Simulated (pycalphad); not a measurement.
CALPHAD calculation (pycalphad, COST 507 light-alloy database (1999)), 1 atm. The database dates from 1999; later assessments differ in places, in temperatures and in the compounds included. Phase fractions are per mole of atoms. Kinetics are ignored, which matters at the lower temperatures.

Give the equilibrium state of Ti-21.02Ta (at.%) at 2150 K.


```
T = 2150.00 K, P = 101325 Pa, N = 1 mol of atoms
G = -149702 J/mol, H = 75928 J/mol, S = 104.94 J/(mol K)  (SER reference)
chemical potentials (J/mol): Ti -144244, Ta -170212
phase             fraction      x(Ti)      x(Ta)
LIQUID              0.6913     0.8214     0.1786
BCC_A2              0.3087     0.7190     0.2810
```

Give the equilibrium state of Ti-21.02Ta (at.%) at 900 K.

bcc, fraction 0.506, with 38.2 Ta at.%; hcp, fraction 0.494, with 3.4 Ta at.%.

BCC_A2 is bcc.
